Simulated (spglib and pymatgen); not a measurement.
**TbCrO$_{3}$: one structure**

Space group Pnma (No. 62); a = 5.544 Å, b = 7.565 Å, c = 5.256 Å, α = β = γ = 90.00°

```tsv
atom	site	symmetry	x	y	z
Tb	4c	.m.	0.0670	0.2500	0.9817
Cr	4b	-1	0.0000	0.0000	0.5000
O	4c	.m.	0.4658	0.2500	0.1057
O	8d	1	0.1986	0.5543	0.1942
```

Q: Treat the ions as point charges Tb +3, Cr +3, O -2: what are the Madelung potentials and the lattice sum per formula unit?

A: Ewald energy -169.39 eV per TbCrO3 (-16344 kJ/mol). Potentials: Tb (4c) -30.21 V, Cr (4b) -36.26 V, O (4c) 23.46 V, O (8d) 23.12 V (zero of potential: the cell average). This is the point-charge term alone, without repulsion, polarisation or covalency.

Coordinates from mp-756124 of the Materials Project (computed, not measured). By spglib and pymatgen, symprec 0.01 Å.
